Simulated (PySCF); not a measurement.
Gas-phase reaction: 2 GeH2Cl2 + 4 HOCl = 2 GeCl3 + 4 H2O + Cl2

Method: PySCF energies (xtb for GFN2) plus ideal-gas RRHO corrections (1 bar). † marks an energy on the PBE0/def2-TZVP geometry and frequencies; other levels use their own. MP2 freezes the core. Open shells (unrestricted): GeCl3 (multiplicity 2); the rest are closed-shell singlets. GFN2 has no spin-polarisation term. B3LYP is the form with VWN-RPA correlation. Ge: all electrons, no relativistic terms. GeCl3: computed as isolated molecules; such fragments, hydroxides, amides, oligomers or adducts are transient or little studied in the gas. MP2 isn't extrapolated to the basis-set limit; its ΔH°(298 K) is -714.5 kJ in def2-SVP and -736.1 kJ in def2-TZVPP. The harmonic model lacks anharmonicity and excited electronic states, which grow with temperature; levels with a mode under 35 cm⁻¹ are left out.

| level | ΔE electronic, kJ | ΔH°(298 K), kJ | ΔS°(298 K), J/K | ΔG°(1200 K), kJ |
|---|---|---|---|---|
| B3LYP/def2-TZVP† | -714 | -689 | 103 | -820 |
| GFN2-xTB | -665 | -636 | 119 | -781 |
| HF/def2-TZVP† | -796 | -771 | 103 | -902 |
| M06-2X/def2-TZVP† | -747 | -723 | 103 | -853 |
| MP2/def2-SVP† | -739 | -715 | 103 | -845 |
| PBE/def2-SVP | -674 | -648 | 107 | -781 |
| PBE0/def2-SVP† | -709 | -684 | 103 | -815 |
| r2SCAN/def2-TZVP† | -728 | -703 | 103 | -834 |
| ωB97M-V/def2-TZVP† | -706 | -681 | 103 | -812 |
ΔH° is lowest at HF/def2-TZVP† and highest at GFN2-xTB. No reference value is set beside these.
